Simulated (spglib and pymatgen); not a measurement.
```cif
data_Bi2Na2O12Ti4
_chemical_formula_sum 'Na2 Ti4 Bi2 O12'
_space_group_name_H-M_alt 'C2/m'
_space_group_IT_number 12
_space_group_name_Hall '-C 2y'
_cell_length_a 10.79558
_cell_length_b 5.49256
_cell_length_c 5.63750
_cell_angle_alpha 90.000
_cell_angle_beta 112.095
_cell_angle_gamma 90.000
loop_
_space_group_symop_operation_xyz
  'x, y, z'
  '-x, -y, -z'
  '-x, y, -z'
  'x, -y, z'
  'x+1/2, y+1/2, z'
  '-x+1/2, -y+1/2, -z'
  '-x+1/2, y+1/2, -z'
  'x+1/2, -y+1/2, z'
loop_
_atom_site_label
_atom_site_type_symbol
_atom_site_symmetry_multiplicity
_atom_site_Wyckoff_symbol
_atom_site_fract_x
_atom_site_fract_y
_atom_site_fract_z
_atom_site_occupancy
Na1 Na 2 d 0.00000 0.50000 0.50000 1
Ti1 Ti 4 i 0.23159 0.00000 0.60035 1
Bi1 Bi 2 a 0.00000 0.00000 0.00000 1
O1 O 4 i 0.32324 0.50000 0.14665 1
O2 O 8 j 0.12788 0.24950 0.35092 1
```

Problem. Describe the stacking of atomic layers parallel to (001) and the surface mesh of an ideal cut.

Solution. Surface mesh 5.493 Å × 6.056 Å, angle 117.0°, area 29.65 Å². The stacking repeats (up to a lateral shift) every 5.223 Å. Layers (atoms within 0.1 Å grouped), per mesh:

| layer | height (Å) | atoms | formal charge | gap to next (Å) |
|---|---|---|---|---|
| 1 | 0.00 | O2 | -4 | 0.25 |
| 2 | 0.25 | Ti | +4 | 0.52 |
| 3 | 0.78 | Na | +1 | 0.52 |
| 4 | 1.30 | Ti | +4 | 0.25 |
| 5 | 1.56 | O2 | -4 | 1.07 |
| 6 | 2.62 | O | -2 | 0.77 |
| 7 | 3.39 | Bi | +3 | 0.77 |
| 8 | 4.16 | O | -2 | 1.07 |

With formal charges Na +1, Ti +4, Bi +3, O -2: every repeat unit of whole layers carries a dipole, Tasker type III (polar); the ideal cut needs charge compensation.

The structure is the DFT-relaxed one (GGA, GGA+U or r2SCAN) of Materials Project entry mp-1094149. By spglib and pymatgen, symprec 0.01 Å.
